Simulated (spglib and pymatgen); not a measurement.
# BaCaCrF7: a form to analyse

BaCaCrF7: monoclinic, a = 5.5065 Å, b = 5.5482 Å, c = 19.9811 Å, α = 90.00°, β = 104.01°, γ = 90.00°.

Question: Give the spacings of the planes (1 3 -1) and (310) and the angle between them.

Answer: d(1 3 -1) = 1.753 Å, d(310) = 1.696 Å, angle between normals 54.5°; both lie in the zone [1 -3 -8].

Question: Compute d for (112) and (010) and their interplanar angle.

Answer: d(112) = 3.380 Å, d(010) = 5.548 Å, angle between normals 52.5°; both lie in the zone [-2 0 1].

Question: Compute d for (3 0 -2) and (023) and their interplanar angle.

Answer: d(3 0 -2) = 1.832 Å, d(023) = 2.549 Å, angle between normals 88.6°; both lie in the zone [4 -9 6].

The structure is the DFT-relaxed one (GGA, GGA+U or r2SCAN) of Materials Project entry mp-560577. Analysis: spglib and pymatgen, 0.01 Å.
